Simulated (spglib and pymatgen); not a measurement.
Space group P-1 (No. 2); a = 7.5726 Å, b = 7.5924 Å, c = 8.3793 Å, α = 72.82°, β = 73.96°, γ = 71.83°

```csv
atom,site,symmetry,x,y,z
Li,2i,1,0.0950,0.2901,0.3323
Ag,2i,1,0.3444,0.5645,0.4026
Ag,2i,1,0.5816,0.7008,0.0154
H,2i,1,0.2270,0.0112,0.1733
H,2i,1,0.6195,0.0067,0.7342
P,2i,1,0.7403,0.2434,0.2684
P,2i,1,0.0993,0.7137,0.0939
P,2i,1,0.2647,0.1707,0.6714
O,2i,1,0.8318,0.2685,0.3935
O,2i,1,0.5712,0.3920,0.2140
O,2i,1,0.6808,0.0474,0.3375
O,2i,1,0.9038,0.2122,0.1056
O,2i,1,0.4368,0.2050,0.6980
O,2i,1,0.1776,0.2939,0.5252
O,2i,1,0.1124,0.1706,0.8460
O,2i,1,0.2366,0.7915,0.1339
O,2i,1,0.1191,0.5056,0.1480
O,2i,1,0.2755,0.0898,0.2170
```

Q: Expand the sites to the full conventional cell.

A: 36 atoms, in fractional coordinates:

```csv
atom,x,y,z
Li,0.0950,0.2901,0.3323
Li,0.9050,0.7099,0.6677
Ag,0.3444,0.5645,0.4026
Ag,0.6556,0.4355,0.5974
Ag,0.4184,0.2992,0.9846
Ag,0.5816,0.7008,0.0154
H,0.2270,0.0112,0.1733
H,0.7730,0.9888,0.8267
H,0.3805,0.9933,0.2658
H,0.6195,0.0067,0.7342
P,0.2597,0.7566,0.7316
P,0.7403,0.2434,0.2684
P,0.0993,0.7137,0.0939
P,0.9007,0.2863,0.9061
P,0.2647,0.1707,0.6714
P,0.7353,0.8293,0.3286
O,0.1682,0.7315,0.6065
O,0.8318,0.2685,0.3935
O,0.4288,0.6080,0.7860
O,0.5712,0.3920,0.2140
O,0.3192,0.9526,0.6625
O,0.6808,0.0474,0.3375
O,0.0962,0.7878,0.8944
O,0.9038,0.2122,0.1056
O,0.4368,0.2050,0.6980
O,0.5632,0.7950,0.3020
O,0.1776,0.2939,0.5252
O,0.8224,0.7061,0.4748
O,0.1124,0.1706,0.8460
O,0.8876,0.8294,0.1540
O,0.2366,0.7915,0.1339
O,0.7634,0.2085,0.8661
O,0.1191,0.5056,0.1480
O,0.8809,0.4944,0.8520
O,0.2755,0.0898,0.2170
O,0.7245,0.9102,0.7830
```

Coordinates from mp-695951 of the Materials Project (computed, not measured). Analysis: spglib and pymatgen, 0.01 Å.
